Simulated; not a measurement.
Species: C$_{4}$H$_{5}$NO, SMILES `C=C(O)CC#N` (C–C–O–H torsion 4°, O–C–C–C torsion 65°) (charge 0, multiplicity 1).

**Question.** Give a relaxed geometry from CAM-B3LYP-D3(BJ)/def2-TZVP.

**Answer.** This is not unique; one that fits is the end point of this relaxation, one of several conformers (outside a Z-matrix the atoms follow the SMILES, hydrogens last).
Bonds (Å): C1–C2 1.323, C1–H7 1.078, C1–H8 1.082, C2–O3 1.354, C2–C4 1.501, O3–H9 0.963, C4–C5 1.461, C4–H10 1.092, C4–H11 1.088, C5–N6 1.143. Bond angles (°): C2–C1–H7 120.6, C2–C1–H8 121.6, H7–C1–H8 117.8, C1–C2–O3 125.6, C1–C2–C4 124.0, O3–C2–C4 110.4, C2–O3–H9 110.3, C2–C4–C5 112.6, C2–C4–H10 109.2, C2–C4–H11 110.0, C5–C4–H10 108.2, C5–C4–H11 108.8, H10–C4–H11 108.0, C4–C5–N6 179.0.
